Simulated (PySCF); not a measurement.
Mo(NH)(F)2(Cl)2 (Cl2F2HMoN), SMILES [NH]=[Mo]([F])([F])([Cl])[Cl], multiplicity 1.

The structure is a stationary point at B3LYP-D3(BJ)/def2-SVP. The multiplicity is an assumed one; other spin states were not compared. The def2 effective core potentials stand for the cores of Mo; spin–orbit coupling is left out.

Two levels are set side by side: PBE/def2-TZVP (PySCF) and r2SCAN/def2-TZVP (PySCF). Same geometry, gas phase. Differences are taken from unrounded values.

| quantity | r2SCAN |
|---|---|
| orbital gap (eV) | 2.79 |
| highest occupied level (eV) | -8.26 |
| lowest empty level (eV) | -5.47 |
| dipole moment (D) | 3.03 |
| mean polarisability (bohr³) | 78.8 |

Problem. What does PBE give, and how far is it from r2SCAN? (The exact figures need the calculation; the answer reports its results.)

Solution. 
```
quantity                       PBE  PBE minus r2SCAN
---------------------------  -----  ----------------
orbital gap (eV)              2.52             -0.27
highest occupied level (eV)  -7.89              0.37
lowest empty level (eV)      -5.37              0.10
dipole moment (D)             2.90             -0.13
mean polarisability (bohr³)   80.8               2.0
```

Rough cost on one machine, each run with all the roots and properties that it gave: r2SCAN against PBE about 4 times.
